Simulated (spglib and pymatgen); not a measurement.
Hf3Ga3Pd2Pt in P-6

Space group P-6 (No. 174); a = 7.183 Å, b = 7.183 Å, c = 6.985 Å, α = 90.00°, β = 90.00°, γ = 120.00°

```json
[
 {"atom": "Hf", "site": "3j", "symmetry": "m..", "x": "0.3089", "y": "0.2537", "z": "0.0000"},
 {"atom": "Hf", "site": "3k", "symmetry": "m..", "x": "0.3566", "y": "0.2778", "z": "0.5000"},
 {"atom": "Ga", "site": "6l", "symmetry": "1", "x": "0.0677", "y": "0.4017", "z": "0.2501"},
 {"atom": "Pd", "site": "1c", "symmetry": "-6..", "x": "0.3333", "y": "0.6667", "z": "0.0000"},
 {"atom": "Pd", "site": "1d", "symmetry": "-6..", "x": "0.3333", "y": "0.6667", "z": "0.5000"},
 {"atom": "Pd", "site": "2i", "symmetry": "3..", "x": "0.6667", "y": "0.3333", "z": "0.2151"},
 {"atom": "Pt", "site": "2g", "symmetry": "3..", "x": "0.0000", "y": "0.0000", "z": "0.2847"}
]
```

Generate every atomic position in the conventional cell.

18 atoms, in fractional coordinates:

```csv
atom,x,y,z
Hf,0.3089,0.2537,0.0000
Hf,0.7463,0.0552,0.0000
Hf,0.9448,0.6911,0.0000
Hf,0.3566,0.2778,0.5000
Hf,0.7222,0.0788,0.5000
Hf,0.9212,0.6434,0.5000
Ga,0.0677,0.4017,0.2500
Ga,0.0677,0.4017,0.7500
Ga,0.3340,0.9323,0.2500
Ga,0.3340,0.9323,0.7500
Ga,0.5983,0.6660,0.2500
Ga,0.5983,0.6660,0.7500
Pd,0.3333,0.6667,0.0000
Pd,0.3333,0.6667,0.5000
Pd,0.6667,0.3333,0.2151
Pd,0.6667,0.3333,0.7849
Pt,0.0000,0.0000,0.2847
Pt,0.0000,0.0000,0.7153
```

The structure is the DFT-relaxed one (GGA, GGA+U or r2SCAN) of Materials Project entry mp-1224422. Worked out with spglib and pymatgen to 0.01 Å.
